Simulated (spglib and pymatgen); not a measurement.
## Dy₂CoGe₆ structure problem

Space group Amm2 (No. 38); a = 4.0658 Å, b = 4.0030 Å, c = 21.4047 Å, α = β = γ = 90.00°

```tsv
atom	site	symmetry	x	y	z
Dy	2b	mm2	0.5000	0.5000	0.7221
Dy	2b	mm2	0.5000	0.5000	0.3865
Co	2a	mm2	0.0000	0.0000	0.4452
Ge	2b	mm2	0.5000	0.5000	0.9999
Ge	2b	mm2	0.5000	0.5000	0.1171
Ge	2a	mm2	0.0000	0.0000	0.0010
Ge	2a	mm2	0.0000	0.0000	0.1188
Ge	2a	mm2	0.0000	0.0000	0.3388
Ge	2a	mm2	0.0000	0.0000	0.7635
```

Question: List the spots of the zero-order Laue zone for the beam along [100].

Answer: one of each Friedel pair, out to 0.50 1/Å (kinematic intensities, thin crystal, no double diffraction; above 0.5 % of the strongest):

```json
[
 {"hkl": "002", "g (1/Å)": "0.093", "d (Å)": "10.702", "I (%)": "3.5"},
 {"hkl": "004", "g (1/Å)": "0.187", "d (Å)": "5.351", "I (%)": "3.8"},
 {"hkl": "011", "g (1/Å)": "0.254", "d (Å)": "3.935", "I (%)": "1.6"},
 {"hkl": "0 1 -1", "g (1/Å)": "0.254", "d (Å)": "3.935", "I (%)": "1.6"},
 {"hkl": "013", "g (1/Å)": "0.286", "d (Å)": "3.491", "I (%)": "7.5"},
 {"hkl": "0 1 -3", "g (1/Å)": "0.286", "d (Å)": "3.491", "I (%)": "7.5"},
 {"hkl": "015", "g (1/Å)": "0.342", "d (Å)": "2.924", "I (%)": "1.2"},
 {"hkl": "0 1 -5", "g (1/Å)": "0.342", "d (Å)": "2.924", "I (%)": "1.2"},
 {"hkl": "008", "g (1/Å)": "0.374", "d (Å)": "2.676", "I (%)": "49"},
 {"hkl": "017", "g (1/Å)": "0.412", "d (Å)": "2.430", "I (%)": "18"},
 {"hkl": "0 1 -7", "g (1/Å)": "0.412", "d (Å)": "2.430", "I (%)": "18"},
 {"hkl": "0 0 10", "g (1/Å)": "0.467", "d (Å)": "2.140", "I (%)": "10"},
 {"hkl": "019", "g (1/Å)": "0.489", "d (Å)": "2.045", "I (%)": "35"},
 {"hkl": "0 1 -9", "g (1/Å)": "0.489", "d (Å)": "2.045", "I (%)": "35"},
 {"hkl": "020", "g (1/Å)": "0.500", "d (Å)": "2.001", "I (%)": "100"}
]
```

The structure is the DFT-relaxed one (GGA, GGA+U or r2SCAN) of Materials Project entry mp-1206031. (spglib and pymatgen; tolerance 0.01 Å.)
